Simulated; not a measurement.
# SiSn2 (model cell, started as cuprite): following an unstable mode, part 2 of 3

Aim: this structure of SiSn2 (model cell, started as cuprite) is to be tested for unstable modes, and one is followed downhill.

DFT PBEsol, scalar-relativistic, plane waves, PAW.

So far, highest frequency on the path or at a solved wavevector (cm⁻¹): step 2 (response at finite wavevector) 363. Also lowest frequency on the path (cm⁻¹): step 2 -108.

The structure was built from a prototype and need not be the compound's stable phase.

## 5. Energy along the mode, all amplitudes (two of the runs are shown above)

An imaginary frequency means negative curvature, so the energy should fall and then rise again as anharmonic terms take over.

Numbers from this step:

* depth at the lowest point sampled: 277.2 meV/atom
* largest atomic shift at that point: 0.6 Å

Energy from the parent against largest atomic shift:

| largest atomic shift (Å) | energy from the parent (meV/atom) |
| --- | --- |
| 0.000 | 0 |
| 0.040 | -3.12 |
| 0.080 | -12.2 |
| 0.140 | -35.8 |
| 0.220 | -82.9 |
| 0.320 | -157 |
| 0.450 | -247 |
| 0.600 | -277 |

Displacement at unit largest shift by atom:

| atom | x (Å) | y (Å) | z (Å) | size |
| --- | --- | --- | --- | --- |
| Si1 | 0.00 | -1.00 | 0.00 | 1.00 |
| Si2 | 0.00 | 1.00 | 0.00 | 1.00 |
| Si3 | 0.00 | -1.00 | 0.00 | 1.00 |
| Si4 | 0.00 | 1.00 | 0.00 | 1.00 |
| Sn5 | -0.58 | 0.47 | -0.58 | 0.94 |
| Sn6 | 0.58 | -0.47 | 0.58 | 0.94 |
| Sn7 | -0.58 | 0.47 | 0.58 | 0.94 |
| Sn8 | 0.58 | -0.47 | -0.58 | 0.94 |
| Sn9 | 0.58 | 0.47 | 0.58 | 0.94 |
| Sn10 | -0.58 | -0.47 | -0.58 | 0.94 |
| Sn11 | 0.58 | 0.47 | -0.58 | 0.94 |
| Sn12 | -0.58 | -0.47 | 0.58 | 0.94 |

The lowest of the steps tried is the last one, at 0.6 Å, 277 meV/atom below the parent; the bottom of the well need not coincide with a step.

## 6. Relaxation from the frozen mode

Starting from the lowest point found, all atoms and the cell are let go, so that strain and other modes of the same symmetry can join in.

Contents of input.yaml:

```yaml
crystal:
  lattice:
    - [5.7670116997, 5.7670116997, 0.0]
    - [5.7670116997, 0.0, 5.7670116997]
    - [5.7670116997, 0.0, -5.7670116997]
  atoms:
    - { symbol: Si, position: [-0.1040400178, 0.0520200089, 0.0520200089] }
    - { symbol: Si, position: [0.1040400178, 0.4479799911, 0.4479799911] }
    - { symbol: Si, position: [0.3959599822, 0.3020200089, 0.8020200089] }
    - { symbol: Si, position: [0.6040400178, 0.6979799911, 0.1979799911] }
    - { symbol: Sn, position: [0.2984522649, 0.0403409148, 0.8507738675] }
    - { symbol: Sn, position: [0.2015477351, 0.7096590852, 0.3992261325] }
    - { symbol: Sn, position: [0.7984522649, 0.1007738675, 0.7903409148] }
    - { symbol: Sn, position: [0.7015477351, 0.6492261325, 0.4596590852] }
    - { symbol: Sn, position: [0.2984522649, 0.6612068203, 0.8507738675] }
    - { symbol: Sn, position: [0.2015477351, 0.0887931797, 0.3992261325] }
    - { symbol: Sn, position: [0.7984522649, 0.1007738675, 0.4112068203] }
    - { symbol: Sn, position: [0.7015477351, 0.6492261325, 0.8387931797] }
kpoints:
  mp_grid: { grid: [6, 6, 6] }
hamiltonian:
  xc: pbesol
scf:
  occupations: { method: methfessel_paxton, width: 0.2 }
output:
  forces: true
  stress: true
  eigenvalues: true
  write_density: true
  write_potential: true
  elf: true
  volumetric_format: npy
relax:
  adjacent_minimum: "off"
  f_tol: 0.002
  max_steps: 120
  cell: { stress_tol: 0.03 }
```

Run with:

```sh
$ dft run input.yaml --threads 8 --pin off --max-ram 14336MiB --backend cpu --events-out ev --progress --plain --runs-dir out
```

Numbers of over 12 decimals in the logs are rounded to 6 here.

The program printed:

```text
[...]
Crystal: 12 atoms, lattice volume = 383.603 Å³
Basis set: ecut = 420 eV, 7583 PW (Γ), exchange–correlation on 120×120×120 points (8 copies of the dense FFT grid, shifted against one another)
Bands: 77, of which v1, the nominal top of the filled ones, is band 64 counted from 1 (63 counted from 0)
Symmetry: 16 space group operations
[...]
k-points: 30 of 216
[...]
SCF iter   1: F=—  HF=-50077.782295 eV  |F-HF|=—  |Δ(HF+E_count)|=         —  Δρ=3.93e-3  dr2=1.95e-1  ethr=1.77e-3  ⟨swp⟩=7.0  Hψ=9242  notcnv=0
[...]
SCF iter   9: F=-50077.733047 eV  HF=-50077.733047 eV  |F-HF|=4.96e-9  |Δ(HF+E_count)|=   3.38e-8  S|Δr|=    0.00e0  Δρ=1.25e-6  dr2=1.98e-8  ethr=7.81e-11  ⟨swp⟩=16.0  Hψ=17508  notcnv=0
SCF 1 converged in 9 iterations: F = -50077.733047 eV  dr2 = 1.98e-8
[...]
relax step   1: F+E_penalty+E_count = -50077.73304721 eV  Δ(F+E_penalty+E_count) = +0.000e0 eV  max|allowed force component| = 9.334e-1 eV/Å  Δτ_max = 0.0000 Å  P = -2.409 GPa  Ω = 383.603 Å³  (9 SCF iters, dr2 threshold 1.00e-7 eV, accepted)
Crystal: 12 atoms, lattice volume = 367.470 Å³
Basis set: ecut = 420 eV, 7247 PW (Γ), exchange–correlation on 120×120×120 points (8 copies of the dense FFT grid, shifted against one another)
[...]
SCF iter   7: F=-50078.681827 eV  HF=-50078.681827 eV  |F-HF|=1.60e-7  |Δ(HF+E_count)|=   8.74e-7  S|Δr|=    0.00e0  Δρ=7.43e-6  dr2=6.08e-7  ethr=9.37e-10  ⟨swp⟩=14.3  Hψ=18991  notcnv=0
SCF 2 converged in 7 iterations: F = -50078.681827 eV  dr2 = 6.08e-7
[...]
relax step   2: F+E_penalty+E_count = -50078.68182670 eV  Δ(F+E_penalty+E_count) = -9.488e-1 eV  max|allowed force component| = 2.017e-1 eV/Å  Δτ_max = 0.1024 Å  P = -0.435 GPa  Ω = 367.470 Å³  energy of the carried Pulay correction = +2.602e-3 eV  (7 SCF iters, dr2 threshold 1.20e-6 eV, accepted)
Crystal: 12 atoms, lattice volume = 363.773 Å³
Basis set: ecut = 420 eV, 7125 PW (Γ), exchange–correlation on 120×120×120 points (8 copies of the dense FFT grid, shifted against one another)
[...]
SCF iter   7: F=-50079.106901 eV  HF=-50079.106901 eV  |F-HF|=1.83e-8  |Δ(HF+E_count)|=   5.53e-7  S|Δr|=    0.00e0  Δρ=3.61e-6  dr2=1.08e-7  ethr=9.37e-10  ⟨swp⟩=13.5  Hψ=19253  notcnv=0
SCF 3 converged in 7 iterations: F = -50079.106901 eV  dr2 = 1.08e-7
[...]
relax step   3: F+E_penalty+E_count = -50079.10690067 eV  Δ(F+E_penalty+E_count) = -4.251e-1 eV  max|allowed force component| = 1.550e-1 eV/Å  Δτ_max = 0.0863 Å  P = -0.349 GPa  Ω = 363.773 Å³  energy of the carried Pulay correction = +3.214e-3 eV  (7 SCF iters, dr2 threshold 1.20e-6 eV, accepted)
[... from here on, the SCF cycles and remarks between the steps are left out ...]
relax step   4: F+E_penalty+E_count = -50079.17236991 eV  Δ(F+E_penalty+E_count) = -6.547e-2 eV  max|allowed force component| = 1.847e-1 eV/Å  Δτ_max = 0.0271 Å  P = +0.426 GPa  Ω = 357.954 Å³  energy of the carried Pulay correction = +4.190e-3 eV  (6 SCF iters, dr2 threshold 1.20e-6 eV, accepted)
relax step   5: F+E_penalty+E_count = -50079.19877481 eV  Δ(F+E_penalty+E_count) = -2.640e-2 eV  max|allowed force component| = 1.226e-1 eV/Å  Δτ_max = 0.0435 Å  P = +0.090 GPa  Ω = 357.884 Å³  energy of the carried Pulay correction = +4.202e-3 eV  (6 SCF iters, dr2 threshold 1.20e-6 eV, accepted)
relax step   6: F+E_penalty+E_count = -50079.29799802 eV  Δ(F+E_penalty+E_count) = -9.922e-2 eV  max|allowed force component| = 1.937e-1 eV/Å  Δτ_max = 0.1997 Å  P = -0.300 GPa  Ω = 348.578 Å³  energy of the carried Pulay correction = +5.795e-3 eV  (7 SCF iters, dr2 threshold 9.39e-7 eV, accepted)
relax step   7: F+E_penalty+E_count = -50079.55421153 eV  Δ(F+E_penalty+E_count) = -2.562e-1 eV  max|allowed force component| = 5.592e-1 eV/Å  Δτ_max = 0.1979 Å  P = +0.031 GPa  Ω = 335.135 Å³  energy of the carried Pulay correction = +8.169e-3 eV  (7 SCF iters, dr2 threshold 1.20e-6 eV, accepted)
relax step   8: F+E_penalty+E_count = -50080.16334378 eV  Δ(F+E_penalty+E_count) = -6.091e-1 eV  max|allowed force component| = 8.481e-1 eV/Å  Δτ_max = 0.1951 Å  P = +0.803 GPa  Ω = 321.944 Å³  energy of the carried Pulay correction = +1.059e-2 eV  (7 SCF iters, dr2 threshold 1.20e-6 eV, accepted)
relax step   9: F+E_penalty+E_count = -50080.39816851 eV  Δ(F+E_penalty+E_count) = -2.348e-1 eV  max|allowed force component| = 1.043e0 eV/Å  Δτ_max = 0.1946 Å  P = +2.619 GPa  Ω = 311.265 Å³  energy of the carried Pulay correction = +1.261e-2 eV  (7 SCF iters, dr2 threshold 1.20e-6 eV, accepted)
relax step  10: F+E_penalty+E_count = -50080.57692928 eV  Δ(F+E_penalty+E_count) = -1.788e-1 eV  max|allowed force component| = 3.920e-1 eV/Å  Δτ_max = 0.1130 Å  P = +0.383 GPa  Ω = 321.541 Å³  energy of the carried Pulay correction = +1.066e-2 eV  (7 SCF iters, dr2 threshold 1.20e-6 eV, accepted)
relax step  11: F+E_penalty+E_count = -50080.71201263 eV  Δ(F+E_penalty+E_count) = -1.351e-1 eV  max|allowed force component| = 9.338e-2 eV/Å  Δτ_max = 0.0950 Å  P = +0.418 GPa  Ω = 320.140 Å³  energy of the carried Pulay correction = +1.093e-2 eV  (7 SCF iters, dr2 threshold 1.20e-6 eV, accepted)
relax step  12: F+E_penalty+E_count = -50080.73764028 eV  Δ(F+E_penalty+E_count) = -2.563e-2 eV  max|allowed force component| = 5.852e-2 eV/Å  Δτ_max = 0.0325 Å  P = -0.117 GPa  Ω = 324.071 Å³  energy of the carried Pulay correction = +1.019e-2 eV  (6 SCF iters, dr2 threshold 1.20e-6 eV, accepted)
relax step  13: F+E_penalty+E_count = -50080.74242858 eV  Δ(F+E_penalty+E_count) = -4.788e-3 eV  max|allowed force component| = 2.076e-2 eV/Å  Δτ_max = 0.0176 Å  P = +0.091 GPa  Ω = 322.998 Å³  energy of the carried Pulay correction = +1.039e-2 eV  (5 SCF iters, dr2 threshold 4.62e-7 eV, accepted)
relax step  14: F+E_penalty+E_count = -50080.74251072 eV  Δ(F+E_penalty+E_count) = -8.214e-5 eV  max|allowed force component| = 2.205e-3 eV/Å  Δτ_max = 0.0013 Å  P = -0.018 GPa  Ω = 323.665 Å³  energy of the carried Pulay correction = +1.027e-2 eV  (5 SCF iters, dr2 threshold 2.75e-8 eV, accepted)
relax step  15: F+E_penalty+E_count = -50080.74255023 eV  Δ(F+E_penalty+E_count) = -3.951e-5 eV  max|allowed force component| = 1.434e-3 eV/Å  Δτ_max = 0.0002 Å  P = -0.000 GPa  Ω = 323.545 Å³  energy of the carried Pulay correction = +1.029e-2 eV  (5 SCF iters, dr2 threshold 3.04e-10 eV, accepted)
relax step  16: F+E_penalty+E_count = -50080.75637537 eV  Δ(F+E_penalty+E_count) = -1.383e-2 eV  max|allowed force component| = 6.993e-4 eV/Å  Δτ_max = 0.0000 Å  P = +0.037 GPa  Ω = 323.545 Å³  stress off target by 7.10e-2 GPa  SCF on the basis re-selected at this cell (its energy is not comparable with the rows above)  (7 SCF iters)
relax step  17: F+E_penalty+E_count = -50080.75649801 eV  Δ(F+E_penalty+E_count) = -1.226e-4 eV  max|allowed force component| = 9.659e-4 eV/Å  Δτ_max = 0.0019 Å  P = +0.001 GPa  Ω = 323.802 Å³  energy of the carried Pulay correction = -5.106e-5 eV  (5 SCF iters, dr2 threshold 1.26e-8 eV, accepted)
[...]
SCF iter   7: F=-50080.756546 eV  HF=-50080.756546 eV  |F-HF|=7.28e-11  |Δ(HF+E_count)|=  2.18e-11  S|Δr|=    0.00e0  Δρ=1.07e-7  dr2=3.53e-11  ethr=1.00e-12  ⟨swp⟩=4.7  Hψ=9381  notcnv=0
SCF 18 converged in 7 iterations: F = -50080.756546 eV  dr2 = 3.53e-11
relax step  18: F+E_penalty+E_count = -50080.75654581 eV  Δ(F+E_penalty+E_count) = -4.780e-5 eV  max|allowed force component| = 9.682e-4 eV/Å  Δτ_max = 0.0000 Å  P = +0.001 GPa  Ω = 323.802 Å³  stress off target by 2.96e-3 GPa  SCF on the basis re-selected at this cell (its energy is not comparable with the rows above)  (7 SCF iters)
[...]
SCF converged after 7 iterations
[...]
Free energy (F): -50080.756546 eV
[...]
Internal energy: -50080.755580 eV  (E = F + TS)
E sigma→0 (E₀):  -50080.756304 eV
Entropy (-TS):   -0.000966 eV (-0.080 meV/atom)
Fermi energy:    8.301409 eV
[...]
--- Forces (eV/Å), atoms counted from 1 ---
  atom   1  Si     0.00000000    -0.00096823    -0.00000000
  atom   2  Si     0.00000000     0.00096823     0.00000000
  atom   3  Si    -0.00000000    -0.00096823     0.00000000
  atom   4  Si    -0.00000000     0.00096823     0.00000000
  atom   5  Sn    -0.00000888     0.00008754    -0.00000888
  atom   6  Sn     0.00000888    -0.00008754     0.00000888
  atom   7  Sn    -0.00000888     0.00008754     0.00000888
  atom   8  Sn     0.00000888    -0.00008754    -0.00000888
  atom   9  Sn     0.00000888     0.00008754     0.00000888
  atom  10  Sn    -0.00000888    -0.00008754    -0.00000888
  atom  11  Sn     0.00000888     0.00008754    -0.00000888
  atom  12  Sn    -0.00000888    -0.00008754     0.00000888
  max |Σ_I F_I| component: 6.94e-18 eV/Å
--- Stress (GPa, compression-positive) ---
        0.002959       0.000000       0.000000
        0.000000      -0.002199      -0.000000
        0.000000      -0.000000       0.002959
  P = ⅓ Tr σ = 0.0012 GPa (0.012 kbar)
--- Band table (eV; the first three rows and the last of 30) ---
  k-point 0: bands = [... 60 lower, 7.3692, 7.4474, 8.1707, 8.5773, 8.5773, 8.5867, 9.2138, 9.4543, ... 9 higher]
  k-point 1: bands = [... 60 lower, 7.1129, 7.7675, 8.1570, 8.5293, 8.6426, 9.1624, 9.2539, 9.6075, ... 9 higher]
  k-point 2: bands = [... 60 lower, 7.2716, 7.8124, 7.9368, 8.2738, 8.3264, 9.2209, 9.7400, 9.8204, ... 9 higher]
  k-point 29: bands = [... 60 lower, 7.1663, 7.1663, 7.4075, 7.4075, 7.4443, 7.4443, 9.2544, 9.2544, ... 9 higher]
--- Relaxed structure (16 steps of the walk, 16 accepted, 2 SCFs on fresh bases) ---
  F+E_penalty+E_count = -50080.75654581 eV   max|allowed force component| = 9.682e-4 eV/Å   (the final SCF, on the basis selected at the relaxed cell)
  cell:  # Å, volume = 323.8025 Å³
    - [6.436384, 3.908106, 0]
    - [6.436384, 0, 6.436384]
    - [6.436384, 0, -6.436384]
  atoms:
    - { symbol: Si, position: [-0.199433, 0.099716, 0.099716] }
    - { symbol: Si, position: [0.199433, 0.400284, 0.400284] }
    - { symbol: Si, position: [0.300567, 0.349716, 0.849716] }
    - { symbol: Si, position: [0.699433, 0.650284, 0.150284] }
    - { symbol: Sn, position: [0.303631, 0.047601, 0.848184] }
    - { symbol: Sn, position: [0.196369, 0.702399, 0.401816] }
    - { symbol: Sn, position: [0.803631, 0.098184, 0.797601] }
    - { symbol: Sn, position: [0.696369, 0.651816, 0.452399] }
    - { symbol: Sn, position: [0.303631, 0.648768, 0.848184] }
    - { symbol: Sn, position: [0.196369, 0.101232, 0.401816] }
    - { symbol: Sn, position: [0.803631, 0.098184, 0.398768] }
    - { symbol: Sn, position: [0.696369, 0.651816, 0.851232] }
```

Wall time 3.1 min (8 threads of Arm Neoverse V2, shared host); peak memory 2 GiB; 24 min of CPU time.

The steps of the relaxation:

| step | energy less that of the first step (eV) | largest force component (eV/Å) | pressure (GPa) | volume (Å³) |
| --- | --- | --- | --- | --- |
| 1 | 0.0000 | 0.9334 | -2.41 | 383.60 |
| 2 | -0.9488 | 0.2017 | -0.43 | 367.47 |
| 3 | -1.3739 | 0.1550 | -0.35 | 363.77 |
| 4 | -1.4393 | 0.1847 | 0.43 | 357.95 |
| 5 | -1.4657 | 0.1226 | 0.09 | 357.88 |
| 6 | -1.5650 | 0.1937 | -0.30 | 348.58 |
| 7 | -1.8212 | 0.5592 | 0.03 | 335.13 |
| 8 | -2.4303 | 0.8481 | 0.80 | 321.94 |
| 9 | -2.6651 | 1.0432 | 2.62 | 311.27 |
| 10 | -2.8439 | 0.3920 | 0.38 | 321.54 |
| 11 | -2.9790 | 0.0934 | 0.42 | 320.14 |
| 12 | -3.0046 | 0.0585 | -0.12 | 324.07 |
| 13 | -3.0094 | 0.0208 | 0.09 | 323.00 |
| 14 | -3.0095 | 0.0022 | -0.02 | 323.66 |
| 15 | -3.0095 | 0.0014 | 0.00 | 323.54 |
| 16* | -3.0233 | 0.0007 | 0.04 | 323.54 |
| 17 | -3.0235 | 0.0010 | 0.00 | 323.80 |
| 18* | -3.0235 | 0.0010 | 0.00 | 323.80 |

Relaxation steps marked * repeat the geometry before them on a plane-wave basis chosen anew for their cell, so energy and pressure can jump there.

Forces are held to the 16 operations that the run works with; a distortion that breaks them can't arise in this run.

| cell as run | before | after | change |
| --- | --- | --- | --- |
| a (Å) | 8.156 | 7.530 | -7.7 % |
| b (Å) | 8.156 | 9.102 | +11.6 % |
| c (Å) | 8.156 | 9.102 | +11.6 % |
| β (°) | 60.00 | 52.81 | -12.0 % |
| γ (°) | 60.00 | 52.81 | -12.0 % |
| volume (Å³/atom) | 31.97 | 26.98 | -15.6 % |

The atoms that moved most (Å, as changes of fractional coordinates times the final cell):

| atom | dx | dy | dz | length |
| --- | --- | --- | --- | --- |
| Si4 | 0.000 | 0.373 | 0.000 | 0.373 |
| Si3 | 0.000 | -0.373 | 0.000 | 0.373 |
| Si2 | 0.000 | 0.373 | 0.000 | 0.373 |
| Si1 | 0.000 | -0.373 | 0.000 | 0.373 |
| Sn5 | 0.063 | 0.020 | 0.063 | 0.092 |
| Sn7 | 0.063 | 0.020 | -0.063 | 0.092 |
| Sn6 | -0.063 | -0.020 | -0.063 | 0.092 |
| Sn10 | 0.063 | -0.020 | 0.063 | 0.092 |

The relaxed structure:

```cif
data_structure
_symmetry_space_group_name_H-M 'P 1'
_symmetry_Int_Tables_number 1
_cell_length_a 7.5300
_cell_length_b 9.1024
_cell_length_c 9.1024
_cell_angle_alpha 90.000
_cell_angle_beta 52.813
_cell_angle_gamma 52.813
_cell_volume 323.80
loop_
_atom_site_label
_atom_site_type_symbol
_atom_site_fract_x
_atom_site_fract_y
_atom_site_fract_z
_atom_site_occupancy
Si1 Si 0.80057 0.09972 0.09972 1
Si2 Si 0.19943 0.40028 0.40028 1
Si3 Si 0.30057 0.34972 0.84972 1
Si4 Si 0.69943 0.65028 0.15028 1
Sn5 Sn 0.30363 0.04760 0.84818 1
Sn6 Sn 0.19637 0.70240 0.40182 1
Sn7 Sn 0.80363 0.09818 0.79760 1
Sn8 Sn 0.69637 0.65182 0.45240 1
Sn9 Sn 0.30363 0.64877 0.84818 1
Sn10 Sn 0.19637 0.10123 0.40182 1
Sn11 Sn 0.80363 0.09818 0.39877 1
Sn12 Sn 0.69637 0.65182 0.85123 1
```

This step gave:

- pressure: 0.001239 GPa
- volume per atom: 26.98 Å³

(Part 2 of 3 ends here.)

[Logs are printed without paths, hosts, clocks, repeated set-up lines and the standing remarks that a program may print on its own settings, such as how far it seeks lower states.]

[Hosts, paths, dates, database ids (printed as entryN), source tags and the programs' standing remarks are cut or masked in the printed files.]
